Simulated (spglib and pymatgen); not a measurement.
## Tm₂MgSi₂ in P4/mbm

Space group P4/mbm (No. 127); a = 7.073 Å, b = 7.073 Å, c = 4.139 Å, α = 90.00°, β = 90.00°, γ = 90.00°

```csv
atom,site,symmetry,x,y,z
Tm,4h,m.2m,0.3219,0.1781,0.5000
Mg,2a,4/m..,0.0000,0.0000,0.0000
Si,4g,m.2m,0.1186,0.3814,0.0000
```

Q: Generate every atomic position in the conventional cell.

A: 10 atoms, in fractional coordinates:

```
atom       x       y       z
----  ------  ------  ------
Tm    0.1781  0.6781  0.5000
Tm    0.3219  0.1781  0.5000
Tm    0.6781  0.8219  0.5000
Tm    0.8219  0.3219  0.5000
Mg    0.0000  0.0000  0.0000
Mg    0.5000  0.5000  0.0000
Si    0.1186  0.3814  0.0000
Si    0.3814  0.8814  0.0000
Si    0.6186  0.1186  0.0000
Si    0.8814  0.6186  0.0000
```

The structure is the DFT-relaxed one (GGA, GGA+U or r2SCAN) of Materials Project entry mp-1206569. By spglib and pymatgen, symprec 0.01 Å.
